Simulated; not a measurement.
## Input and output of a self-consistent single point for TaSi (P1, 2 atoms in the cell) (unnamed code)

Computed with LDA (PW92), harder PAW files (source: dft) made with PBE (plane waves; the unnamed code).

The input file:

Input for the unnamed code:
```yaml
# TaSi
crystal:
  lattice:
    - [3.133043, 0.000000, 0.000000]
    - [0.000000, 3.133043, 0.000000]
    - [0.000000, 0.000000, 3.133043]
  atoms:
    - { symbol: Ta, position: [0.004389, -0.002810, -0.003897] }
    - { symbol: Si, position: [0.495611, 0.502810, 0.503897] }
basis:
  ecutwfc: 520.0
kpoints:
  mp_grid: { grid: [11, 11, 11] }
hamiltonian:
  xc: lda
  pseudopotentials: { kind: paw, source: dft }
scf:
  occupations: { method: gaussian, width: 0.1 }
output:
  forces: true
  eigenvalues: true
  stress: true
```

Log, with long lists cut:

```
WARN dft: RAYON_NUM_THREADS=1 ignored (pool sized by the plan → 1); use --threads N
Pseudopotentials: kind: paw
Pseudopotential: Ta, paw, valence charge 27
Pseudopotential: Si, paw, valence charge 4
Crystal: 2 atoms, lattice volume = 30.754 Å³
Basis set: ecut = 520 eV, 799 PW (Γ)
Bands: 20, of which v1, the nominal top of the filled ones, is band 16 counted from 1 (15 counted from 0)
Symmetry: 1 space group operations
Space group: P1 (ITA 1), of the structure as read, at distance tolerance 3.1e-5 Å
k-points: 666 of 1331 (time reversal used)
PAW frozen core: Ta, regenerated for the run's functional, and the local potential with it
PAW frozen core: Si, regenerated for the run's functional, and the local potential with it
Initial density: superposition of atomic densities (chi_scale 0.1, normalization cell, long waves kept (reshape's long-wave potential 0.00 eV rms))
Initial wavefunctions: pseudopotential atomic-orbital guess
Eigensolver: davidson
Functional: x = slater, c = lda
SCF iter   1: F=—  HF=-17139.747629 eV  |F-HF|=—  |Δ(HF+E_count)|=         —  Δρ=2.80e-2  dr2=2.30e-1  ethr=3.10e-3  ⟨swp⟩=6.0  Hψ=69281  notcnv=0
all-band conjugate gradients solve this SCF's bands
preconditioner: auto → none
SCF iter   2: F=—  HF=-17139.683682 eV  |F-HF|=—  |Δ(HF+E_count)|=   6.39e-2  Δρ=1.63e-2  dr2=7.23e-2  ethr=7.42e-4  ⟨swp⟩=3.0  Hψ=29641  notcnv=0  defer=138
SCF iter   3: F=—  HF=-17139.657324 eV  |F-HF|=—  |Δ(HF+E_count)|=   2.64e-2  Δρ=6.03e-3  dr2=1.53e-2  ethr=2.33e-4  ⟨swp⟩=2.0  Hψ=23736  notcnv=0  defer=138
SCF iter   4: F=—  HF=-17139.649191 eV  |F-HF|=—  |Δ(HF+E_count)|=   8.13e-3  Δρ=8.87e-4  dr2=1.62e-4  ethr=4.93e-5  ⟨swp⟩=2.0  Hψ=23772  notcnv=0  defer=138
SCF iter   5: F=—  HF=-17139.649456 eV  |F-HF|=—  |Δ(HF+E_count)|=   2.65e-4  Δρ=5.97e-4  dr2=2.14e-4  ethr=5.22e-7  ⟨swp⟩=2.1  Hψ=22943  notcnv=0  defer=138
SCF iter   6: F=—  HF=-17139.649398 eV  |F-HF|=—  |Δ(HF+E_count)|=   5.80e-5  Δρ=1.53e-4  dr2=4.93e-6  ethr=5.22e-7  ⟨swp⟩=2.0  Hψ=16192  notcnv=0  defer=138
SCF iter   7: F=—  HF=-17139.649391 eV  |F-HF|=—  |Δ(HF+E_count)|=   6.97e-6  Δρ=2.20e-5  dr2=7.96e-8  ethr=3.23e-10  ⟨swp⟩=5.8  Hψ=78244  notcnv=0
SCF iter   8: F=-17139.649391 eV  HF=-17139.649391 eV  |F-HF|=5.23e-9  |Δ(HF+E_count)|=   2.81e-8  Δρ=6.51e-6  dr2=9.47e-9  ethr=2.57e-10  ⟨swp⟩=3.1  Hψ=57224  notcnv=0
SCF 1 converged in 8 iterations: F = -17139.649391 eV  dr2 = 9.47e-9
SCF converged after 8 iterations
Free energy (F): -17139.649391 eV
Harris-Foulkes:  -17139.649391 eV  (|F-HF|=5.23e-9)
Internal energy: -17139.644586 eV  (E = F + TS)
E sigma→0 (E₀):  -17139.646988 eV
Entropy (-TS):   -0.004805 eV (-2.403 meV/atom)
Fermi energy:    18.252839 eV
--- Per-component energies (eV) ---
  E_band       = -80.182701
  E_kinetic    = 558.648296
  E_local      = -10254.669566  (includes V_loc(G=0)·N_el)
  E_nonlocal   = 2513.190462
  E_hartree    = 3549.821896
  E_xc         = -659.202624
  E_vxc        = -346.581560  (∫ρ·V_xc dr)
  E_paw        = -7594.723275  (= ΣΔE_a)
  E_vpaw       = 349.590888  (= ΣTr[D̂ρ^β])
  E_aug_tail   = 0.000061  (compensation charges beyond the density's cutoff)
  E_ewald      = -5255.426510
  E_core_change = 2.716675  (= ΣΔE_core)
  E_smearing   = -0.004805  (= −TS)
  E_closure    = 0.000000  (closes the sum)
  Σ components = -17139.649391   (vs F -17139.649391, Δ=0.00e0)
--- Forces (eV/Å), atoms counted from 1 ---
  atom   1  Ta    -0.15612805     0.10016498     0.13872869
  atom   2  Si     0.15611839    -0.10015887    -0.13872014
  max |Σ_I F_I| component: 9.66e-6 eV/Å
--- Stress (GPa, compression-positive) ---
       -5.591631      -0.079114      -0.109622
       -0.079114      -5.530932       0.070279
       -0.109622       0.070279      -5.569905
  P = ⅓ Tr σ = -5.5642 GPa (-55.642 kbar)
  The stress holds the Pulay correction. Without it, at fixed plane waves, as pw.x and ABINIT print it: P = -5.5947 GPa
--- Band table (eV; the first three rows and the last of 666) ---
  k-point 0: bands = ["-49.2804", "-15.6456", "-15.6455", "-15.6455", "-1.1402", "-1.1352", "-1.1349", "-1.1349", "-1.1144", "-1.1143", "-1.1143", "6.3590", "15.4573", "15.4579", "20.6120", "20.6334", "20.6443", "21.0814", "21.0903", "21.1070"]
  k-point 1: bands = ["-49.2791", "-15.6771", "-15.6428", "-15.6427", "-1.1405", "-1.1355", "-1.1344", "-1.1343", "-1.1163", "-1.1138", "-1.1138", "6.5155", "15.3872", "15.5362", "19.7580", "19.7643", "20.3051", "21.1156", "22.0240", "22.0310"]
  k-point 2: bands = ["-49.2757", "-15.7608", "-15.6352", "-15.6352", "-1.1414", "-1.1369", "-1.1328", "-1.1327", "-1.1215", "-1.1122", "-1.1122", "6.9725", "14.9587", "15.7603", "18.8167", "18.8209", "20.0186", "21.2332", "23.1770", "23.1818"]
  k-point 665: bands = ["-49.2619", "-16.0142", "-15.6390", "-15.6363", "-1.1451", "-1.1396", "-1.1363", "-1.1286", "-1.1283", "-1.1072", "-1.1071", "9.8000", "11.6306", "16.5153", "16.9828", "17.4958", "20.8199", "23.0257", "24.6790", "25.3531"]
```

The run converged in 8 iterations.

The starting cell was generated: these elements placed on a structure prototype, without a prior relaxation; it need not be a known phase or ordering of this composition. Its atoms were displaced at random. Spin-orbit coupling is off. Spin polarisation is off. With a pressure of about -6 GPa the cell is away from its equilibrium volume at this level. The unnamed code's pressure includes its estimate of the finite-basis (Pulay) stress.

Cost on one core of a shared machine: roughly 50 s.
